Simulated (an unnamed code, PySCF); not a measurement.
The pair A = PH3 (SMILES P) (first 4 atoms), B = C2H3N (SMILES CC#N); geometry from B3LYP-D3(BJ)/def2-TZVP.
(charge 0, multiplicity 1):
```xyz
10

P      0.2291     0.8945     0.1740
H     -0.2617    -0.3941    -0.1452
H     -1.0594     1.4454     0.3732
H      0.3133     1.3127    -1.1792
C      1.2611     0.3046     3.8788
C     -0.0528    -0.1578     3.4639
N     -1.0896    -0.5190     3.1228
H      1.8574    -0.5325     4.2423
H      1.7677     0.7614     3.0280
H      1.1661     1.0424     4.6758
```

Correlated levels freeze the cores. CBS(a, b) extrapolates the correlation energy as X⁻³ and adds the Hartree–Fock energy of set b. MP2 and its Hartree–Fock in aug-cc-pV(T+d)Z are density fitted.

Codes used: unnamed code (Gaussian orbitals); PySCF for the dispersion terms. Each number belongs to the level named beside it.

The monomers are drawn apart, rigid, along the line of their centres of mass. Counterpoise-corrected interaction energies (kcal/mol):

```tsv
level	R = 4.905 Å	R = 6.292 Å
PBE/def2-TZVPPD	-0.6988	-0.2353
PBE-D3(BJ)/def2-TZVPPD	-1.0091	-0.3099
wB97M-V/def2-TZVPPD	-0.8827	-0.2926
MP2/CBS(aug-cc-pV(D+d)Z, aug-cc-pV(T+d)Z) + ΔCCSD(T)/aug-cc-pV(D+d)Z	-0.8620	-0.2837
```

Task: R is the distance of the centres of mass. Find the local exponent m of E ∝ R⁻ᵐ between the two points.

Result: 
m = ln(E₁/E₂)/ln(R₂/R₁): PBE/def2-TZVPPD 4.4; PBE-D3(BJ)/def2-TZVPPD 4.7; wB97M-V/def2-TZVPPD 4.4; MP2/CBS(aug-cc-pV(D+d)Z, aug-cc-pV(T+d)Z) + ΔCCSD(T)/aug-cc-pV(D+d)Z 4.5. For scale, two fixed dipoles give m = 3, dipole and quadrupole 4, quadrupoles 5, and dispersion or dipole-induced dipole 6 at long range; at these distances several terms mix, and what is left of overlap and damping shifts m, so it need not match one of them.

The unnamed code is a first-principles code.
